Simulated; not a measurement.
**Convergence series on CdBr2 (P1, 6 atoms in the cell)**

```
CELL_PARAMETERS angstrom
      4.01952     0.00000     0.00000
     -2.00976     3.48101     0.00000
      0.00000     0.00000    12.93568
ATOMIC_POSITIONS crystal
  Cd 0.68691 0.34516 0.87885
  Cd 0.33631 0.67852 0.37350
  Br 0.01551 0.02560 0.75742
  Br 0.00047 0.98256 0.25390
  Br 0.31077 0.62494 0.99235
  Br 0.65004 0.34322 0.49395
```

Computed with HSE06, default PAW files made with PBE (plane waves).

The starting cell comes from a database of computed structures (which also holds hypothetical and non-ambient phases and stackings), without a prior relaxation at this level. Its atoms were displaced at random from the sites of space group no. 186. The program's pressure includes its estimate of the finite-basis (Pulay) stress. The shifted mesh does not hold Γ, so a gap read on it misses any band edge there.

Held fixed: basis.ecutwfc = 420 eV; kpoints.mp_grid.shift = 0.5 0.5 0.5; hamiltonian.xc = hse06; hamiltonian.pseudopotentials = {kind: paw} (the program's default PAW files); scf.occupations.method = fixed.

ΔF is the free energy per atom less that of the last row (4 4 1).

| kpoints.mp_grid.grid | ΔF (meV/atom) | pressure (GPa) | largest force (eV/Å) | gap on the mesh (eV) | k-points | iterations | rough core time (s) |
|---|---|---|---|---|---|---|---|
| 1 1 1 | -610.1 | -2.42 | 0.795 | 5.559 | 1 | 17 | 10 |
| 2 2 1 | -73.7 | 0.21 | 0.653 | 5.665 | 2 | 17 | 30 |
| 3 3 1 | -7.2 | 0.88 | 0.632 | 5.153 | 5 | 14 | 100 |
| 4 4 1 | 0.00 | 0.99 | 0.633 | 5.072 | 8 | 14 | 100 |

Gap on the mesh within 0.02 eV of the last row: only the last setting itself: the one before it still differs by 0.081 eV, so the series does not show convergence to this tolerance.

Gaps are taken between levels on the mesh.

Keys are those of the program.
